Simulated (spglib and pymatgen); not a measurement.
Mn3Ge in P6₃/mmc

Space group P6₃/mmc (No. 194); a = b = 5.1778 Å, c = 4.1784 Å, α = β = 90.00°, γ = 120.00°

| atom | site | symmetry | x | y | z |
|---|---|---|---|---|---|
| Mn | 6h | mm2 | 0.3227 | 0.1613 | 0.2500 |
| Ge | 2c | -6m2 | 0.3333 | 0.6667 | 0.2500 |

In a 2×2×2 supercell of the conventional cell, repeated periodically, the Ge atom at (0.3333, 0.6667, 0.2500) of the first cell is removed; no atom relaxes.

Problem. Give the symmetry of the changed crystal and its independent sites.

Solution. Hexagonal, point group -6m2 (order 12, from 24), Pearson symbol hP63. (No energy is implied.) Sites in one of the equivalent settings:

Space group P-6m2 (No. 187); a = b = 10.3556 Å, c = 8.3569 Å, α = β = 90.00°, γ = 120.00°

```tsv
atom	site	symmetry	x	y	z
Mn	6n	.m.	0.1720	0.0860	0.2500
Mn	12o	1	0.4140	0.0860	0.2500
Mn	6n	.m.	0.1720	0.5860	0.2500
Mn	6l	m..	0.2527	0.0053	0.0000
Mn	6m	m..	0.2527	0.0053	0.5000
Mn	3j	mm2	0.2527	0.5053	0.0000
Mn	3k	mm2	0.2527	0.5053	0.5000
Mn	3j	mm2	0.4947	0.2473	0.0000
Mn	3k	mm2	0.4947	0.2473	0.5000
Ge	6n	.m.	0.1667	0.3333	0.2500
Ge	2i	3m.	0.6667	0.3333	0.2500
Ge	1b	-6m2	0.0000	0.0000	0.5000
Ge	3j	mm2	0.0000	0.5000	0.0000
Ge	3k	mm2	0.5000	0.5000	0.5000
```

Coordinates from mp-1078873 of the Materials Project (computed, not measured). Analysis: spglib and pymatgen, 0.01 Å.
